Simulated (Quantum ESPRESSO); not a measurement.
# Complex bands of LiZnF3 (cubic perovskite type) under compression and tension, part 3 of 4

Wanted: energy, gap and decay constants of LiZnF3 (cubic perovskite type) over a range of lattice constants.

Quantum ESPRESSO 7.5; plane-wave DFT, PBE, GBRV ultrasoft pseudopotentials.

So far: Starting point; Self-consistent run, a = 3.714 Å; Complex band structure, a = 3.714 Å; Self-consistent run, a = 3.833 Å.

The structure was built from a prototype and need not be the compound's stable phase.

### Step 5. Complex bands with pwcond.x, a = 3.833 Å

Level of this step: complex band structure by pwcond; plane-wave DFT, PBE, GBRV ultrasoft pseudopotentials (Quantum ESPRESSO).

Contents of a1.cbs.in:

```
&inputcond
  outdir = './out'
  prefixl = 'a1.scf'
  band_file = 'a1.cbs'
  ikind = 0
  ewind = 4.0
  epsproj = 1e-05
  nz1 = 7
  energy0 = 9.45
  denergy = -0.35
/
3
  0.00000000 0.00000000 1.00000000
  0.50000000 0.00000000 1.00000000
  0.50000000 0.50000000 1.00000000
31
```

The run is started by

```
$ OMP_NUM_THREADS=1 mpirun -n 2 pwcond.x -in a1.cbs.in > a1.cbs.out
```

What it wrote:

```text
[banner, memory and clock lines left out]
Program PWCOND v.7.5 starts
[citation notice left out]

[...]
./out/a1.scf.save/

     IMPORTANT: XC functional enforced from input :
     Exchange-correlation= PBE
                           (   1   4   3   4   0   0   0)
     Any further DFT definition will be discarded
     Please, verify this is what you really want

     Reading collected, re-writing distributed wavefunctions

===== INPUT FILE containing the left lead =====

     GEOMETRY:

     lattice parameter (alat)  =       7.2433  a.u.
[...]
---  E-Ef =   -0.7000000  k =    0.5000000   0.5000000
---  ie =         30  ik =          3
 Nchannels of the left tip =            1
 Right moving states:
   k1(2pi/a)   k2(2pi/a)   E-Ef (eV)
   0.3028015  -0.0000000  -0.7000000
 Left moving states:
   k1(2pi/a)   k2(2pi/a)   E-Ef (eV)
  -0.3028014  -0.0000000  -0.7000000

---  E-Ef =   -1.0500000  k =    0.5000000   0.5000000
---  ie =         31  ik =          3
 Nchannels of the left tip =            1
 Right moving states:
   k1(2pi/a)   k2(2pi/a)   E-Ef (eV)
   0.2538375  -0.0000000  -1.0500000
 Left moving states:
   k1(2pi/a)   k2(2pi/a)   E-Ef (eV)
  -0.2538375  -0.0000000  -1.0500000

[...]
```

Elapsed: 33 s, on 2 MPI ranks of AMD EPYC 9R45, shared host; peak memory 0.15 GiB.

K across = (0, 0) in the cell's reciprocal vectors; values within 0.0025 1/Å of each other count once, columns are sorted by size at each energy, a dash where no further value was kept. Im kz of the slowest decaying states against energy, zero at the highest filled level of the SCF mesh:

| energy (eV) | decay 1 (Å⁻¹) | decay 2 (Å⁻¹) | decay 3 (Å⁻¹) |
| --- | --- | --- | --- |
| -1.05 | 0.5 | 0.597 | 0.785 |
| -0.70 | 0.587 | 0.624 | 0.861 |
| -0.35 | 0.572 | 0.732 | 0.926 |
| 0.00 | 0.554 | 0.835 | 0.941 |
| 0.35 | 0.533 | 0.938 | 0.951 |
| 0.70 | 0.509 | 0.958 | 1.05 |
| 1.05 | 0.48 | 0.963 | 1.15 |
| 1.40 | 0.446 | 0.966 | 1.16 |
| 1.75 | 0.406 | 0.966 | 1.16 |
| 2.10 | 0.358 | 0.966 | 1.17 |
| 2.45 | 0.296 | 0.963 | 1.13 |
| 2.80 | 0.208 | 0.96 | 1.06 |
| 3.15 | 0.955 | 1.00 | 1.17 |
| 3.50 | 0.948 | 0.952 | 1.17 |
| 3.85 | 0.905 | 0.941 | 1.17 |
| 4.55 | 0.815 | 0.922 | 1.16 |
| 4.90 | 0.77 | 0.911 | 1.15 |
| 5.25 | 0.724 | 0.899 | 1.14 |
| 5.60 | 0.675 | 0.886 | 1.13 |
| 5.95 | 0.064 | 0.624 | 0.871 |
| 6.30 | 0.079 | 0.568 | 0.855 |
| 6.65 | 0.505 | 0.838 | 1.05 |
| 7.00 | 0.432 | 0.82 | 0.999 |
| 7.35 | 0.341 | 0.8 | 0.954 |
| 7.70 | 0.203 | 0.778 | 0.908 |
| 8.05 | 0.755 | 0.862 | 1.10 |
| 8.40 | 0.085 | 0.73 | 0.811 |
| 8.75 | 0.093 | 0.703 | 0.754 |
| 9.10 | 0.673 | 0.689 | 1.09 |
| 9.45 | 0.608 | 0.64 | 1.09 |

### Step 6. Ground state, a = 3.951 Å

Contents of a2.scf.in:

```
&control
  prefix = 'a2.scf'
  outdir = './out'
  pseudo_dir = './pseudo'
  calculation = 'scf'
  tprnfor = .true.
/
&system
  ibrav = 0
  nat = 5
  ntyp = 3
  ecutwfc = 40
  ecutrho = 200
  occupations = 'fixed'
  nbnd = 26
/
&electrons
  conv_thr = 1e-09
  mixing_beta = 0.6
  electron_maxstep = 120
/
ATOMIC_SPECIES
  Li  6.9400  li_pbe_v1.4.uspp.F.UPF
  F   18.9984  f_pbe_v1.4.uspp.F.UPF
  Zn  65.3800  zn_pbe_v1.uspp.F.UPF
CELL_PARAMETERS angstrom
  3.95100000000000 0.00000000000000 0.00000000000000
  0.00000000000000 3.95100000000000 0.00000000000000
  0.00000000000000 0.00000000000000 3.95100000000000
ATOMIC_POSITIONS crystal
  Li  0.000000000000 0.000000000000 0.000000000000
  F   0.500000000000 0.500000000000 0.000000000000
  Zn  0.500000000000 0.500000000000 0.500000000000
  F   0.500000000000 0.000000000000 0.500000000000
  F   0.000000000000 0.500000000000 0.500000000000
K_POINTS automatic
  6 6 6 0 0 0
```

The run is started by

```
$ OMP_NUM_THREADS=1 mpirun -n 2 pw.x -nk 2 -in a2.scf.in > a2.scf.out
```

What it wrote:

```text
[banner, memory and clock lines left out]
Program PWSCF v.7.5 starts
[...]
Message from routine setup:
[...]
number of electrons       =        44.00
     number of Kohn-Sham states=           26
     kinetic-energy cutoff     =      40.0000  Ry
     charge density cutoff     =     200.0000  Ry
[...]
number of k points=    20
[...]
Dense  grid:    19933 G-vectors     FFT dimensions: (  36,  36,  36)
[...]
Starting wfcs are   30 randomized atomic wfcs
[...]
estimated scf accuracy    <       0.65542885 Ry
[...]
estimated scf accuracy    <       0.52676116 Ry
[...]
estimated scf accuracy    <       0.00719720 Ry
[...]
estimated scf accuracy    <       0.00355851 Ry
[...]
estimated scf accuracy    <       0.00073603 Ry
[...]
estimated scf accuracy    <       0.00007894 Ry
[...]
estimated scf accuracy    <       0.00000241 Ry
[...]
estimated scf accuracy    <       0.00000067 Ry
[...]
estimated scf accuracy    <          2.6E-09 Ry
[...]
highest occupied, lowest unoccupied level (ev):     3.4927    6.6641
!    total energy              =    -622.24786967 Ry
     estimated scf accuracy    <          1.6E-10 Ry
[...]
one-electron contribution =    -593.73808229 Ry
     hartree contribution      =     313.22127839 Ry
     xc contribution           =     -73.99339457 Ry
     ewald contribution        =    -267.73767119 Ry
     convergence has been achieved in  10 iterations
[...]
Total force =     0.000000     Total SCF correction =     0.000000
[...]
```

Run time: 4.2 s. Hardware: 2 MPI ranks; peak memory 0.2 GiB.

Read from the output:

| Quantity | Value |
| --- | --- |
| free energy | -8466.1136 eV |
| valence top, on the run's zero | 3.493 eV |
| conduction bottom, on the run's zero | 6.664 eV |
| gap by band count | 3.171 eV |

The run needed 10 iterations to bring the estimated error under 1e-09 Ry.

### Step 7. Complex bands with pwcond.x, a = 3.951 Å

a2.cbs.in, as its differences from the input of step 5:

```diff
@@ -2,4 +2,4 @@
   outdir = './out'
-  prefixl = 'a1.scf'
-  band_file = 'a1.cbs'
+  prefixl = 'a2.scf'
+  band_file = 'a2.cbs'
   ikind = 0
```

The run is started by

```
$ OMP_NUM_THREADS=1 mpirun -n 2 pwcond.x -in a2.cbs.in > a2.cbs.out
```

What it wrote:

```text
[banner, memory and clock lines left out]
Program PWCOND v.7.5 starts
[citation notice left out]

[...]
./out/a2.scf.save/

     IMPORTANT: XC functional enforced from input :
     Exchange-correlation= PBE
                           (   1   4   3   4   0   0   0)
     Any further DFT definition will be discarded
     Please, verify this is what you really want

     Reading collected, re-writing distributed wavefunctions

===== INPUT FILE containing the left lead =====

     GEOMETRY:

     lattice parameter (alat)  =       7.4663  a.u.
[...]
---  E-Ef =   -0.7000000  k =    0.5000000   0.5000000
---  ie =         30  ik =          3
 Nchannels of the left tip =            1
 Right moving states:
   k1(2pi/a)   k2(2pi/a)   E-Ef (eV)
   0.2929078  -0.0000000  -0.7000000
 Left moving states:
   k1(2pi/a)   k2(2pi/a)   E-Ef (eV)
  -0.2929080  -0.0000000  -0.7000000

---  E-Ef =   -1.0500000  k =    0.5000000   0.5000000
---  ie =         31  ik =          3
 Nchannels of the left tip =            1
 Right moving states:
   k1(2pi/a)   k2(2pi/a)   E-Ef (eV)
   0.2415234  -0.0000000  -1.0500000
 Left moving states:
   k1(2pi/a)   k2(2pi/a)   E-Ef (eV)
  -0.2415235  -0.0000000  -1.0500000

[...]
```

The job ended after 36 s (2 MPI ranks; peak memory 0.16 GiB).

K across = (0, 0) in the cell's reciprocal vectors; values within 0.0025 1/Å of each other count once, columns are sorted by size at each energy, a dash where no further value was kept. Im kz of the slowest decaying states against energy, zero at the highest filled level of the SCF mesh:

| energy (eV) | decay 1 (Å⁻¹) | decay 2 (Å⁻¹) | decay 3 (Å⁻¹) |
| --- | --- | --- | --- |
| -1.05 | 0.507 | 0.551 | 0.761 |
| -0.70 | 0.55 | 0.644 | 0.857 |
| -0.35 | 0.543 | 0.764 | 0.901 |
| 0.00 | 0.53 | 0.88 | 0.921 |
| 0.35 | 0.514 | 0.937 | 1 |
| 0.70 | 0.493 | 0.949 | 1.14 |
| 1.05 | 0.468 | 0.957 | 1.15 |
| 1.40 | 0.437 | 0.963 | 1.16 |
| 1.75 | 0.4 | 0.966 | 1.17 |
| 2.10 | 0.355 | 0.968 | 1.12 |
| 2.45 | 0.298 | 0.968 | 1.06 |
| 2.80 | 0.219 | 0.965 | 1.00 |
| 3.15 | 0.053 | 0.956 | 0.962 |
| 3.50 | 0.913 | 0.957 | 1.19 |
| 3.85 | 0.871 | 0.951 | 1.18 |
| 4.20 | 0.83 | 0.943 | 1.18 |
| 4.55 | 0.788 | 0.934 | 1.17 |
| 4.90 | 0.745 | 0.924 | 1.17 |
| 5.25 | 0.699 | 0.913 | 1.16 |
| 5.60 | 0.651 | 0.9 | 1.15 |
| 5.95 | 0.058 | 0.598 | 0.886 |
| 6.30 | 0.083 | 0.538 | 0.871 |
| 6.65 | 0.04 | 0.47 | 0.855 |
| 7.00 | 0.386 | 0.837 | 1.03 |
| 7.35 | 0.269 | 0.818 | 0.984 |
| 7.70 | 0.797 | 0.941 | 1.14 |
| 8.05 | 0.065 | 0.775 | 0.898 |
| 8.40 | 0.124 | 0.751 | 0.851 |
| 8.75 | 0.106 | 0.725 | 0.8 |
| 9.10 | 0.696 | 0.742 | 1.12 |
| 9.45 | 0.068 | 0.665 | 0.672 |

K across = (1/2, 0) in the cell's reciprocal vectors; values within 0.0025 1/Å of each other count once, columns are sorted by size at each energy, a dash where no further value was kept. Im kz of the slowest decaying states against energy, zero at the highest filled level of the SCF mesh:

| energy (eV) | decay 1 (Å⁻¹) | decay 2 (Å⁻¹) | decay 3 (Å⁻¹) |
| --- | --- | --- | --- |
| -1.05 | 0.529 | 0.736 | 0.759 |
| -0.70 | 0.6 | 0.774 | 0.822 |
| 0.00 | 0.703 | 0.79 | 0.947 |
| 0.35 | 0.266 | 0.741 | 0.792 |
| 1.05 | 0.453 | 0.786 | 0.802 |
| 1.40 | 0.521 | 0.778 | 0.827 |
| 2.10 | 0.641 | 0.751 | 0.865 |
| 2.45 | 0.699 | 0.732 | 0.88 |
| 2.80 | 0.709 | 0.759 | 0.893 |
| 3.50 | 0.648 | 0.898 | 0.913 |
| 3.85 | 0.608 | 0.921 | 0.937 |
| 4.55 | 0.504 | 0.866 | 0.934 |
| 4.90 | 0.435 | 0.819 | 0.941 |
| 5.60 | 0.221 | 0.684 | 0.958 |
| 5.95 | 0.584 | 0.953 | 0.969 |
| 6.30 | 0.44 | 0.886 | 0.983 |
| 7.00 | 0.773 | 0.965 | 1.00 |
| 7.35 | 0.72 | 0.934 | 1.00 |
| 8.05 | 0.079 | 0.135 | 0.607 |
| 8.40 | 0.151 | 0.541 | 0.814 |
| 9.10 | 0.344 | 0.695 | 0.926 |
| 9.45 | 0.607 | 0.903 | 1.03 |

K across = (1/2, 1/2) in the cell's reciprocal vectors; values within 0.0025 1/Å of each other count once, columns are sorted by size at each energy, a dash where no further value was kept. Im kz of the slowest decaying states against energy, zero at the highest filled level of the SCF mesh:

| energy (eV) | decay 1 (Å⁻¹) | decay 2 (Å⁻¹) | decay 3 (Å⁻¹) |
| --- | --- | --- | --- |
| -1.05 | 0.502 | 0.88 | 1.24 |
| -0.70 | 0.573 | 0.927 | 1.24 |
| -0.35 | 0.63 | 0.959 | 1.24 |
| 0.00 | 0.479 | 0.677 | 0.979 |
| 0.35 | 0.218 | 0.716 | 0.992 |
| 0.70 | 0.304 | 0.751 | 0.999 |
| 1.05 | 0.368 | 0.78 | 1.00 |
| 1.40 | 0.419 | 0.806 | 0.999 |
| 1.75 | 0.462 | 0.828 | 0.993 |
| 2.10 | 0.5 | 0.848 | 0.984 |
| 2.45 | 0.533 | 0.866 | 0.972 |
| 2.80 | 0.563 | 0.881 | 0.957 |
| 3.15 | 0.59 | 0.894 | 0.939 |
| 3.50 | 0.615 | 0.906 | 0.919 |
| 3.85 | 0.639 | 0.894 | 0.917 |
| 4.55 | 0.683 | 0.835 | 0.934 |
| 4.90 | 0.704 | 0.799 | 0.905 |
| 5.25 | 0.726 | 0.758 | 0.867 |
| 5.60 | 0.711 | 0.749 | 0.826 |
| 5.95 | 0.658 | 0.775 | 0.781 |
| 6.30 | 0.594 | 0.729 | 0.805 |
| 6.65 | 0.519 | 0.671 | 0.841 |
| 7.00 | 0.424 | 0.599 | 0.888 |
| 7.35 | 0.293 | 0.503 | 0.945 |
| 7.70 | 0.338 | 0.992 | 1.00 |
| 8.05 | 0.788 | 0.93 | 0.998 |
| 8.40 | 0.452 | 0.592 | 0.764 |
| 8.75 | 0.373 | 0.557 | 0.731 |
| 9.10 | 0.334 | 0.895 | 1.01 |
| 9.45 | 0.061 | 0.997 | 1.02 |

### Step 8. Self-consistent run, a = 4.07 Å

a3.scf.in, as its differences from the input of step 6:

```diff
@@ -1,3 +1,3 @@
 &control
-  prefix = 'a2.scf'
+  prefix = 'a3.scf'
   outdir = './out'
@@ -26,5 +26,5 @@
 CELL_PARAMETERS angstrom
-  3.95100000000000 0.00000000000000 0.00000000000000
-  0.00000000000000 3.95100000000000 0.00000000000000
-  0.00000000000000 0.00000000000000 3.95100000000000
+  4.07000000000000 0.00000000000000 0.00000000000000
+  0.00000000000000 4.07000000000000 0.00000000000000
+  0.00000000000000 0.00000000000000 4.07000000000000
 ATOMIC_POSITIONS crystal
```

The run is started by

```
$ OMP_NUM_THREADS=1 mpirun -n 2 pw.x -nk 2 -in a3.scf.in > a3.scf.out
```

What it wrote:

```text
[banner, memory and clock lines left out]
Program PWSCF v.7.5 starts
[...]
Message from routine setup:
[...]
number of electrons       =        44.00
     number of Kohn-Sham states=           26
     kinetic-energy cutoff     =      40.0000  Ry
     charge density cutoff     =     200.0000  Ry
[...]
number of k points=    20
[...]
Dense  grid:    21823 G-vectors     FFT dimensions: (  36,  36,  36)
[...]
Starting wfcs are   30 randomized atomic wfcs
[...]
estimated scf accuracy    <       0.72165929 Ry
[...]
estimated scf accuracy    <       0.61021652 Ry
[...]
estimated scf accuracy    <       0.00937322 Ry
[...]
estimated scf accuracy    <       0.00525115 Ry
[...]
estimated scf accuracy    <       0.00091362 Ry
[...]
estimated scf accuracy    <       0.00009726 Ry
[...]
estimated scf accuracy    <       0.00000760 Ry
[...]
estimated scf accuracy    <       0.00000135 Ry
[...]
estimated scf accuracy    <       0.00000002 Ry
[...]
highest occupied, lowest unoccupied level (ev):     2.2445    5.4229
!    total energy              =    -622.25108495 Ry
     estimated scf accuracy    <          6.9E-10 Ry
[...]
one-electron contribution =    -606.84945707 Ry
     hartree contribution      =     318.36440386 Ry
     xc contribution           =     -73.85656273 Ry
     ewald contribution        =    -259.90946902 Ry
     convergence has been achieved in  10 iterations
[...]
Total force =     0.000000     Total SCF correction =     0.000000
[...]
```

It took 4.4 s on 2 MPI ranks; peak memory 0.21 GiB; 8.5 s of CPU time.

This step gave:

| Quantity | Value |
| --- | --- |
| free energy | -8466.1573 eV |
| valence top, on the run's zero | 2.245 eV |
| conduction bottom, on the run's zero | 5.423 eV |
| gap by band count | 3.178 eV |

### Step 9. Complex band structure, a = 4.07 Å

a3.cbs.in, as its differences from the input of step 7:

```diff
@@ -2,4 +2,4 @@
   outdir = './out'
-  prefixl = 'a2.scf'
-  band_file = 'a2.cbs'
+  prefixl = 'a3.scf'
+  band_file = 'a3.cbs'
   ikind = 0
```

The run is started by

```
$ OMP_NUM_THREADS=1 mpirun -n 2 pwcond.x -in a3.cbs.in > a3.cbs.out
```

What it wrote:

```text
[banner, memory and clock lines left out]
Program PWCOND v.7.5 starts
[citation notice left out]

[...]
./out/a3.scf.save/

     IMPORTANT: XC functional enforced from input :
     Exchange-correlation= PBE
                           (   1   4   3   4   0   0   0)
     Any further DFT definition will be discarded
     Please, verify this is what you really want

     Reading collected, re-writing distributed wavefunctions

===== INPUT FILE containing the left lead =====

     GEOMETRY:

     lattice parameter (alat)  =       7.6912  a.u.
[...]
---  E-Ef =   -0.7000000  k =    0.5000000   0.5000000
---  ie =         30  ik =          3
 Nchannels of the left tip =            1
 Right moving states:
   k1(2pi/a)   k2(2pi/a)   E-Ef (eV)
   0.2828700  -0.0000000  -0.7000000
 Left moving states:
   k1(2pi/a)   k2(2pi/a)   E-Ef (eV)
  -0.2828702  -0.0000000  -0.7000000

---  E-Ef =   -1.0500000  k =    0.5000000   0.5000000
---  ie =         31  ik =          3
 Nchannels of the left tip =            1
 Right moving states:
   k1(2pi/a)   k2(2pi/a)   E-Ef (eV)
   0.2289859  -0.0000000  -1.0500000
 Left moving states:
   k1(2pi/a)   k2(2pi/a)   E-Ef (eV)
  -0.2289861  -0.0000000  -1.0500000

[...]
```

Elapsed: 39 s, on 2 MPI ranks; peak memory 0.16 GiB.

K across = (0, 0) in the cell's reciprocal vectors; values within 0.0025 1/Å of each other count once, columns are sorted by size at each energy, a dash where no further value was kept. Table of Im kz of the slowest decaying states by energy, zero at the highest filled level of the SCF mesh:

| energy (eV) | decay 1 (Å⁻¹) | decay 2 (Å⁻¹) | decay 3 (Å⁻¹) |
| --- | --- | --- | --- |
| -1.05 | 0.475 | 0.528 | 0.74 |
| -0.70 | 0.494 | 0.677 | 0.819 |
| 0.00 | 0.498 | 0.894 | 0.94 |
| 0.35 | 0.488 | 0.917 | 1.09 |
| 1.05 | 0.45 | 0.948 | 1.16 |
| 1.40 | 0.423 | 0.957 | 1.17 |
| 2.10 | 0.346 | 0.967 | 1.05 |
| 2.45 | 0.292 | 0.969 | 1.00 |
| 2.80 | 0.215 | 0.959 | 0.969 |
| 3.50 | 0.882 | 0.963 | 1.20 |
| 3.85 | 0.845 | 0.958 | 1.19 |
| 4.55 | 0.768 | 0.943 | 1.18 |
| 4.90 | 0.726 | 0.934 | 1.18 |
| 5.60 | 0.632 | 0.911 | 1.16 |
| 5.95 | 0.075 | 0.577 | 0.898 |
| 6.30 | 0.094 | 0.514 | 0.883 |
| 7.00 | 0.341 | 0.85 | 1.05 |
| 7.35 | 0.178 | 0.832 | 1.01 |
| 8.05 | 0.132 | 0.79 | 0.926 |
| 8.40 | 0.15 | 0.766 | 0.884 |
| 9.10 | 0.712 | 0.787 | 1.10 |
| 9.45 | 0.186 | 0.682 | 0.725 |

[end of part 3 of 4]

[Logs are printed without paths, hosts, clocks, repeated set-up lines and the standing remarks that a program may print on its own settings, such as how far it seeks lower states.]

[Hosts, paths, dates, database ids (printed as entryN), source tags and the programs' standing remarks are cut or masked in the printed files.]

[Maps of the electrostatic potential energy from the unnamed code leave out the sawtooth potential of an applied field or a dipole correction, so their vacuum need not be flat; planar profiles and work functions include it.]
